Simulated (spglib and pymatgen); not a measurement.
A powder of TbSb is cubic.

Simulated powder pattern, Mo Kα, λ = 0.71073 Å (kinematic, ideal powder, no thermal factors, no anomalous dispersion; the 18 strongest lines at most, above 1 %, up to 2θ = 45°):

| 2θ (°) | I/Imax (%) |
|---|---|
| 11.36 | 3.2 |
| 13.13 | 100 |
| 18.61 | 82 |
| 21.86 | 2.1 |
| 22.84 | 31 |
| 26.43 | 15 |
| 29.62 | 43 |
| 32.52 | 32 |
| 37.73 | 9.8 |
| 40.11 | 20 |
| 42.38 | 13 |
| 44.56 | 11 |

Q: Index the lines and give the lattice centring and cell parameters.

A: With 1/d² = (h² + k² + l²)/a², the values of sin²θ stand in the ratios 3 : 4 : 8 : 11 : 12 : 16 : 20 : 24 : 32 : 36 : 40 : 44. Centring F, a = 6.217 Å, b = 6.217 Å, c = 6.217 Å, α = 90.00°, β = 90.00°, γ = 90.00°. Lines: 11.36° (111), 13.13° (200), 18.61° (220), 21.86° (311), 22.84° (222), 26.43° (400), 29.62° (420), 32.52° (422), 37.73° (440), 40.11° (442)+(600), 42.38° (620), 44.56° (622). The structure behind the pattern has space group Fm-3m (No. 225); the lines alone need not fix it.

Structure: Materials Project mp-2724, relaxed with DFT. Worked out with spglib and pymatgen to 0.01 Å.
